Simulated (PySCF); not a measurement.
Calculation: B3LYP-D3(BJ)/def2-TZVP // PBE-D3(BJ)/def2-SVP run with PySCF. Gas-phase values, no solvent. One relaxed conformer stands for a flexible species; it need not be the lowest. B3LYP has the VWN-RPA correlation part, as in Gaussian. 

Reference species: [Nb(OH)5] (neutral, multiplicity 1).

| Item | Value |
|---|---|
| LUMO | -1.99 eV |
| charge on the central atom (Mulliken) | 1.91 e |
| HOMO | -8.34 eV |
| coordination number | 5 |

Changed species: [Nb(OH)4(NH2)] (1 of 5 OH replaced by NH2; the reference has 0 of 5 OH replaced by NH2).

Question: Give the shifts of the LUMO, charge on the central atom (Mulliken), HOMO and coordination number.

Answer: the LUMO increases by 0.18 eV, to -1.81 eV; the charge on the central atom (Mulliken) falls by 0.04 e, to 1.87 e; the HOMO rises by 1.16 eV, to -7.18 eV; the coordination number is nearly the same.
